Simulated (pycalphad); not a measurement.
Computed with pycalphad from the COST 507 light-alloy database (1999), at 1 atm. The data set is of 1999 and partly superseded. Amounts are mole fractions of atoms. Kinetics are ignored, which matters at the lower temperatures.

Give the equilibrium state of Al-23.62Zn (at.%) at 400 K.

fcc, fraction 0.784, with 2.6 Zn at.%; hcp (Zn), fraction 0.216, with 99.80 Zn at.%.

Give the equilibrium state of Al-23.62Zn (at.%) at 850 K.

liquid, fraction 0.898, with 25.2 Zn at.%; fcc, fraction 0.102, with 9.9 Zn at.%.
